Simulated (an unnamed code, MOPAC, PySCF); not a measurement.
Process, species as SMILES: Cl/C=C\Cl + 2 C (CH4) → C=C (C2H4) + 2 CCl (CH3Cl) [chloromethane]

Quantity: bond separation energy (enthalpy at 298 K), in kcal/mol. Conventions: no spin-orbit coupling; no dispersion term unless named; frozen cores in correlated levels; LANL2DZ with its own core potentials from Na on; six Cartesian d functions in 6-31G* and its kin unless marked 5d; non-relativistic. Basis-set limits of correlation are two-point, X^-3; Hartree-Fock from the larger set. First-principles rows: single points at B3LYP-D3(BJ) geometries (unnamed code), with unscaled harmonic terms from B3LYP/6-31G* at its own minima. Semi-empirical rows: MOPAC heats of formation at their own minima for 298 K.

Measured values: Active Thermochemical Tables 1.112 (ions: stationary electron), as tabulated in the package chemicals; CRC Handbook, as tabulated in the package chemicals; they hold spin-orbit and core effects, anharmonicity. 

Value to compare with, the measured value: 7.6 kcal/mol.

```tsv
level	program	bond separation energy (enthalpy at 298 K) (kcal/mol)	error
AM1	MOPAC	-0.6	-8.2
PM6	MOPAC	9.3	1.7
HF/6-31G*	unnamed code	2.7	-4.9
PBE/def2-SVP	unnamed code	13.4	5.8
BP86/def2-SVP	PySCF	12.4	4.8
B3LYP/6-31G*	unnamed code	7.8	0.2
B3LYP/6-31+G*	unnamed code	6.8	-0.8
MP2/LANL2DZ	unnamed code	2.9	-4.7
MP2/6-31G*	unnamed code	10.9	3.3
PBE0/def2-TZVPD	unnamed code	9.2	1.6
B2PLYP-D3(BJ)/def2-TZVPD	unnamed code + dftd3	9.0	1.4
CCSD(T)/CBS(cc-pV(T+d)Z,cc-pV(Q+d)Z)	unnamed code	8.1	0.5
```

Among the 9 habitual levels, AM1 lies farthest from the measured value (-8.2 kcal/mol) and B3LYP/6-31G* nearest (0.2); 5 of 9 lie above it, and their mean absolute error is 3.8 kcal/mol, the median 4.7. One case shows no general order.

The levels are drawn from those run, B3LYP/6-31G* more often than the rest, none by its result; runs whose electronic state is in doubt are left out.
